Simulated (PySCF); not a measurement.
Gas-phase reaction: W₂O₆ + 2 F₂ ⇌ 2 WO₂F₂ + 2 O

Energies from PySCF (xtb for GFN2), thermal terms from the rigid-rotor harmonic-oscillator model, ideal gas at 1 bar. † marks an energy on the PBE0/def2-TZVP geometry and frequencies; other levels use their own. MP2 freezes the core. Open shells (unrestricted): O (multiplicity 3, electronic degeneracy 9); the rest are closed-shell singlets. GFN2 has no spin-polarisation term. Spin-orbit splitting is ignored; it lowers the true energy and changes the entropy of O. W: scalar-relativistic def2 core potential, no spin-orbit coupling. W₂O₆, WO₂F₂: computed as isolated molecules; such fragments, hydroxides, amides, oligomers or adducts are transient or little studied in the gas. MP2 isn't extrapolated to the basis-set limit; its ΔH°(298 K) is -386.4 kJ in def2-SVP and -318.3 kJ in def2-TZVPP. The harmonic model lacks anharmonicity and excited electronic states, which grow with temperature; levels with a mode under 35 cm⁻¹ are left out. Soft modes under 120 cm⁻¹ make the harmonic entropy rough for W₂O₆. Warning, point group unlike the PBE0 one: WO₂F₂ (GFN2-xTB).

ΔH° and ΔS° at 298 K: GFN2-xTB 288 kJ, 160 J/K; HF/def2-TZVP† -881 kJ, 164 J/K; M06-2X/def2-TZVP† -358 kJ, 164 J/K; MP2/def2-SVP† -386 kJ, 164 J/K; MP2/def2-TZVPP† -318 kJ, 164 J/K.

With the heat capacities included, give log10 K (1 bar) at 800, 1000, 1800, 2000, 2500 K from GFN2-xTB, HF/def2-TZVP†, M06-2X/def2-TZVP†, MP2/def2-SVP†, MP2/def2-TZVPP†.


```csv
T (K),GFN2-xTB,HF/def2-TZVP†,M06-2X/def2-TZVP†,MP2/def2-SVP†,MP2/def2-TZVPP†
800,-10.4,66.3,32.1,34.0,29.5
1000,-6.6,54.8,27.5,29.0,25.4
1800,0.1,34.4,19.3,20.1,18.1
2000,0.9,31.9,18.2,19.0,17.2
2500,2.4,27.3,16.4,17.0,15.6
```
